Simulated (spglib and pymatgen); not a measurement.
# Sr(NiGe)2 in I4/mmm

Space group I4/mmm (No. 139); a = b = 4.155 Å, c = 10.328 Å, α = β = γ = 90.00°

| atom | site | symmetry | x | y | z |
|---|---|---|---|---|---|
| Sr | 2a | 4/mmm | 0.0000 | 0.0000 | 0.0000 |
| Ni | 4d | -4m2 | 0.0000 | 0.5000 | 0.2500 |
| Ge | 4e | 4mm | 0.0000 | 0.0000 | 0.3570 |

List all atoms of the conventional cell.

10 atoms, in fractional coordinates:

```json
[
 {"atom": "Sr", "x": "0.0000", "y": "0.0000", "z": "0.0000"},
 {"atom": "Sr", "x": "0.5000", "y": "0.5000", "z": "0.5000"},
 {"atom": "Ni", "x": "0.0000", "y": "0.5000", "z": "0.2500"},
 {"atom": "Ni", "x": "0.0000", "y": "0.5000", "z": "0.7500"},
 {"atom": "Ni", "x": "0.5000", "y": "0.0000", "z": "0.2500"},
 {"atom": "Ni", "x": "0.5000", "y": "0.0000", "z": "0.7500"},
 {"atom": "Ge", "x": "0.0000", "y": "0.0000", "z": "0.3570"},
 {"atom": "Ge", "x": "0.0000", "y": "0.0000", "z": "0.6430"},
 {"atom": "Ge", "x": "0.5000", "y": "0.5000", "z": "0.1430"},
 {"atom": "Ge", "x": "0.5000", "y": "0.5000", "z": "0.8570"}
]
```

Coordinates from mp-3207 of the Materials Project (computed, not measured). By spglib and pymatgen, symprec 0.01 Å.
